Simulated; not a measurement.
The cell below is in an arbitrary setting: basis, origin, orientation and order of atoms are not standard.

```yaml
crystal:
  lattice:
    - [-3.95097, 3.02151, -2.56723]
    - [-2.82471, -4.68836, -1.17075]
    - [-5.35523, -0.50167, 1.54927]
  atoms:
    - { symbol: Li, position: [0.54967, 0.87063, 0.57376] }
    - { symbol: Li, position: [0.04967, 0.37063, 0.57376] }
    - { symbol: O, position: [0.54967, 0.37063, 0.07376] }
    - { symbol: O, position: [0.04967, 0.87063, 0.07376] }
    - { symbol: O, position: [0.54967, 0.87063, 0.07376] }
    - { symbol: O, position: [0.04967, 0.87063, 0.57376] }
    - { symbol: O, position: [0.54967, 0.37063, 0.57376] }
    - { symbol: O, position: [0.04967, 0.37063, 0.07376] }
    - { symbol: Ta, position: [0.29967, 0.12063, 0.07376] }
    - { symbol: Ta, position: [0.79967, 0.62063, 0.07376] }
```

Find the space group, the conventional cell and the occupied Wyckoff positions.

Cubic, point group m-3m, Pearson symbol cP5, cubic perovskite structure; the primitive cell holds 5 atoms. Sites, in one of the equivalent choices of origin:

Space group Pm-3m (No. 221); a = b = c = 3.958 Å, α = β = γ = 90.00°

```
atom  site  symmetry       x       y       z
----  ----  --------  ------  ------  ------
Li      1a      m-3m  0.0000  0.0000  0.0000
Ta      1b      m-3m  0.5000  0.5000  0.5000
O       3c    4/mm.m  0.0000  0.5000  0.5000
```

The structure was relaxed: PBE, not spin-polarised, no dispersion term. This is a model phase: the elements were set into a structure type, and it need not exist. Analysis: spglib and pymatgen, 0.01 Å.
